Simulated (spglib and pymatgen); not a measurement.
Er2S2O: monoclinic, a = 8.1833 Å, b = 6.7974 Å, c = 6.7876 Å, α = 90.00°, β = 99.55°, γ = 90.00°.

Question: Give the spacings of the planes (210) and (133) and the angle between them.

Answer: d(210) = 3.470 Å, d(133) = 1.526 Å, angle between normals 52.8°; both lie in the zone [3 -6 5].

Question: Compute d for (232) and (331) and their interplanar angle.

Answer: d(232) = 1.644 Å, d(331) = 1.636 Å, angle between normals 16.7°; both lie in the zone [-3 4 -3].

Question: Compute d for (-1 0 2) and (133) and their interplanar angle.

Answer: d(-1 0 2) = 3.291 Å, d(133) = 1.526 Å, angle between normals 54.6°; both lie in the zone [-6 5 -3].

Coordinates from mp-8762 of the Materials Project (computed, not measured). (spglib and pymatgen; tolerance 0.01 Å.)
